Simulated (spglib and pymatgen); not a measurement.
```cif
data_Ag2Au2Cl12Cs4
_chemical_formula_sum 'Cs4 Ag2 Au2 Cl12'
_space_group_name_H-M_alt 'I4/mmm'
_space_group_IT_number 139
_space_group_name_Hall '-I 4 2'
_cell_length_a 7.45556
_cell_length_b 7.45556
_cell_length_c 11.43224
_cell_angle_alpha 90.000
_cell_angle_beta 90.000
_cell_angle_gamma 90.000
loop_
_atom_site_label
_atom_site_type_symbol
_atom_site_symmetry_multiplicity
_atom_site_Wyckoff_symbol
_atom_site_fract_x
_atom_site_fract_y
_atom_site_fract_z
_atom_site_occupancy
Cs1 Cs 4 d 0.00000 0.50000 0.25000 1
Ag1 Ag 2 b 0.00000 0.00000 0.50000 1
Au1 Au 2 a 0.00000 0.00000 0.00000 1
Cl1 Cl 4 e 0.00000 0.00000 0.28992 1
Cl2 Cl 8 h 0.22388 0.22388 0.00000 1
```

Question: Decompose the zone-centre vibrations into irreducible representations and say which are IR or Raman active.

Answer: Point group 4/mmm, 10 atoms in the primitive cell, 30 modes. Γ = 2A1g + A2g + 2B1g + B2g + 3Eg + 5A2u + B1u + 6Eu. Acoustic: A2u + Eu. IR active: 4A2u + 5Eu. Raman active: 2A1g + 2B1g + B2g + 3Eg. Silent: A2g + B1u. (Labels as in phonopy's character tables, standard setting.)

Question: State what symmetry allows for the dielectric, piezoelectric and elastic tensors.

Answer: 
- Point group = 4/mmm
- Centre of inversion = yes
- Chiral (Sohncke) group = no
- Spontaneous polarisation = forbidden
- Dielectric tensor = 2 independent; non-zero ε11, ε22, ε33
- Piezoelectric tensor = all zero
- Elastic tensor = 6 independent; non-zero C11, C12, C13, C22, C23, C33, C44, C55, C66

(Cartesian frame: a along x, b in the xy plane; Voigt indices.)

Structure: Materials Project mp-567776, relaxed with DFT. Analysis: spglib and pymatgen, 0.01 Å.
